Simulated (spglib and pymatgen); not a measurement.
TeI₄: one structure

This cell was written in a non-standard basis with a shifted origin.

```cif
data_I32Te8
_chemical_formula_sum 'I32 Te8'
_space_group_name_H-M_alt 'P 1'
_space_group_IT_number 1
_cell_length_a 13.66935
_cell_length_b 28.07067
_cell_length_c 17.33655
_cell_angle_alpha 107.987
_cell_angle_beta 129.356
_cell_angle_gamma 28.525
loop_
_space_group_symop_operation_xyz
  'x, y, z'
loop_
_atom_site_label
_atom_site_type_symbol
_atom_site_fract_x
_atom_site_fract_y
_atom_site_fract_z
_atom_site_occupancy
I1 I 0.64951 0.21780 0.19786 1
I2 I 0.27366 0.09375 0.82382 1
I3 I 0.89957 0.96784 0.69791 1
I4 I 0.26466 0.09675 0.56900 1
I5 I 0.42936 0.45525 0.45197 1
I6 I 0.98432 0.35989 0.05641 1
I7 I 0.49340 0.85081 0.81621 1
I8 I 0.76481 0.59670 0.07096 1
I9 I 0.55400 0.83061 0.33641 1
I10 I 0.55400 0.83061 0.57661 1
I11 I 0.04492 0.33969 0.33641 1
I12 I 0.86876 0.97545 0.94085 1
I13 I 0.86876 0.97545 0.43177 1
I14 I 0.66956 0.21505 0.45197 1
I15 I 0.10896 0.73525 0.43177 1
I16 I 0.77351 0.59380 0.57386 1
I17 I 0.77351 0.59380 0.32186 1
I18 I 0.98432 0.35989 0.81621 1
I19 I 0.04492 0.33969 0.57661 1
I20 I 0.14775 0.71966 0.69791 1
I21 I 0.27366 0.09375 0.07200 1
I22 I 0.26466 0.09675 0.32082 1
I23 I 0.88881 0.97270 0.19496 1
I24 I 0.14081 0.72070 0.19496 1
I25 I 0.63875 0.22266 0.69491 1
I26 I 0.76481 0.59670 0.81896 1
I27 I 0.10896 0.73525 0.94085 1
I28 I 0.39751 0.46980 0.19786 1
I29 I 0.49340 0.85081 0.05641 1
I30 I 0.42936 0.45525 0.96105 1
I31 I 0.66956 0.21505 0.96105 1
I32 I 0.39057 0.47084 0.69491 1
Te1 Te 0.57916 0.32525 0.07796 1
Te2 Te 0.57916 0.32525 0.35486 1
Te3 Te 0.95916 0.86525 0.03796 1
Te4 Te 0.84761 0.47680 0.92641 1
Te5 Te 0.95916 0.86525 0.31486 1
Te6 Te 0.57071 0.75370 0.92641 1
Te7 Te 0.69071 0.71370 0.46641 1
Te8 Te 0.96761 0.43680 0.46641 1
```

Find the space group, the conventional cell and the occupied Wyckoff positions.

Tetragonal, point group 4/mmm, Pearson symbol tI80; the primitive cell holds 40 atoms. Sites, in one of the equivalent choices of origin:

Space group I4₁/amd, origin choice 1 (No. 141); a = 17.3365 Å, b = 17.3365 Å, c = 12.0951 Å, α = 90.00°, β = 90.00°, γ = 90.00°

```csv
atom,site,symmetry,x,y,z
Te,16h,.m.,0.3616,0.0000,0.1050
I,32i,1,0.2545,0.1201,0.1149
I,16h,.m.,0.0000,0.1241,0.1265
I,16h,.m.,0.1260,0.0000,0.3736
```

Coordinates from mp-567914 of the Materials Project (computed, not measured). (spglib and pymatgen; tolerance 0.01 Å.)
